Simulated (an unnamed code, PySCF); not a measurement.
Ways to break one bond of CCCF:

A. CCCF -> [CH2]CC + F atom
B. CCCF -> [CH2]C + [CH2]F
C. CCCF -> [CH2]CCF + H atom

Quantity: bond dissociation energy (enthalpy at 298 K, with B3LYP-D3(BJ) rigid-rotor harmonic-oscillator terms from PySCF), kcal/mol. Structures are relaxed separately at B3LYP-D3(BJ)/def2-TZVP in the unnamed code, one conformer each, not searched for the lowest. Correlated levels leave the core frozen unless marked. UHF or UKS for open shells. Spin-orbit coupling is left out. No relativistic terms. Basis-set limits of correlation are two-point, X^-3; Hartree-Fock from the larger set. [CCSD(T)-MP2]/basis is that difference in the basis named.

### Question
Rank them by bond dissociation energy at RI-MP2/CBS(cc-pVTZ,cc-pVQZ)+[CCSD(T)-MP2]/cc-pVTZ (unnamed code), lowest first.

### Answer
B (92.5 kcal/mol), C (102.3 kcal/mol), A (114.7 kcal/mol)
